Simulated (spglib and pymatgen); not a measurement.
Space group Pnma (No. 62); a = 7.157 Å, b = 3.883 Å, c = 14.787 Å, α = 90.00°, β = 90.00°, γ = 90.00°

```csv
atom,site,symmetry,x,y,z
Sc,4c,.m.,0.0036,0.7500,0.3963
Sc,4c,.m.,0.3372,0.2500,0.2753
Sc,4c,.m.,0.1384,0.2500,0.0690
As,4c,.m.,0.1222,0.7500,0.2061
As,4c,.m.,0.2466,0.2500,0.4562
```

The cell is strained by -2 % along [110]; perpendicular directions and fractional coordinates are kept.

### Question
Give the symmetry of the changed crystal and its independent sites.

### Answer
Monoclinic, point group 2/m (order 4, from 8), Pearson symbol mP20. (No energy is implied.) Sites in one of the equivalent settings:

Space group P2₁/c (No. 14); a = 3.865 Å, b = 14.787 Å, c = 7.047 Å, α = γ = 90.00°, β = 90.97°

```
atom  site  symmetry       x       y       z
----  ----  --------  ------  ------  ------
Sc      4e         1  0.2500  0.1037  0.4964
Sc      4e         1  0.7500  0.2247  0.1628
Sc      4e         1  0.2500  0.9310  0.1384
As      4e         1  0.2500  0.2939  0.3778
As      4e         1  0.2500  0.5438  0.2466
```

Structure: Materials Project mp-1188926, relaxed with DFT. (spglib and pymatgen; tolerance 0.01 Å.)
